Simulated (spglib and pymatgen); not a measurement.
Space group Fm-3m (No. 225); a = 11.7284 Å, b = 11.7284 Å, c = 11.7284 Å, α = 90.00°, β = 90.00°, γ = 90.00°

| atom | site | symmetry | x | y | z |
|---|---|---|---|---|---|
| Ba | 24e | 4m.m | 0.0000 | 0.0000 | 0.2676 |
| Tl | 8c | -43m | 0.2500 | 0.2500 | 0.2500 |
| N | 4b | m-3m | 0.5000 | 0.5000 | 0.5000 |
| Cl | 4a | m-3m | 0.0000 | 0.0000 | 0.0000 |

Question: How many optical modes are there at Γ, of which symmetry, and which show in IR and Raman spectra?

Answer: Point group m-3m, 10 atoms in the primitive cell, 30 modes. Γ = A1g + Eg + T1g + 2T2g + 5T1u + T2u. Acoustic: T1u. IR active: 4T1u. Raman active: A1g + Eg + 2T2g. Silent: T1g + T2u. (Labels as in phonopy's character tables, standard setting.)

Coordinates from mp-989542 of the Materials Project (computed, not measured). Worked out with spglib and pymatgen to 0.01 Å.
